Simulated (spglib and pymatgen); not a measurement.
An unreduced description of a crystal follows.

```yaml
crystal:
  lattice:
    - [-3.90193, -0.84477, 3.86231]
    - [3.39414, 4.37973, 0.39238]
    - [-6.96957, -1.34475, -3.34068]
  atoms:
    - { symbol: B, position: [0.49496, 0.45031, 0.28951] }
    - { symbol: B, position: [0.16163, 0.78364, 0.28951] }
    - { symbol: Na, position: [0.82829, 0.61697, 0.78951] }
    - { symbol: Na, position: [0.82829, 0.11697, 0.28951] }
    - { symbol: Pt, position: [0.82829, 0.35895, 0.03149] }
    - { symbol: Pt, position: [0.32829, 0.85895, 0.03149] }
    - { symbol: Pt, position: [0.32829, 0.37499, 0.54753] }
    - { symbol: Pt, position: [0.82829, 0.87499, 0.54753] }
    - { symbol: Pt, position: [0.32829, 0.87499, 0.54753] }
    - { symbol: Pt, position: [0.32829, 0.35895, 0.03149] }
```

Problem. Find the space group, the conventional cell and the occupied Wyckoff positions.

Solution. Hexagonal, point group 6/mmm, Pearson symbol hP10; the primitive cell holds 10 atoms. Sites, in one of the equivalent choices of origin:

Space group P6/mmm (No. 191); a = b = 5.5548 Å, c = 5.5396 Å, α = β = 90.00°, γ = 120.00°

| atom | site | symmetry | x | y | z |
|---|---|---|---|---|---|
| Na | 1b | 6/mmm | 0.0000 | 0.0000 | 0.5000 |
| Na | 1a | 6/mmm | 0.0000 | 0.0000 | 0.0000 |
| B | 2d | -6m2 | 0.3333 | 0.6667 | 0.5000 |
| Pt | 6i | 2mm | 0.5000 | 0.5000 | 0.2420 |

Coordinates from mp-28614 of the Materials Project (computed, not measured). (spglib and pymatgen; tolerance 0.01 Å.)
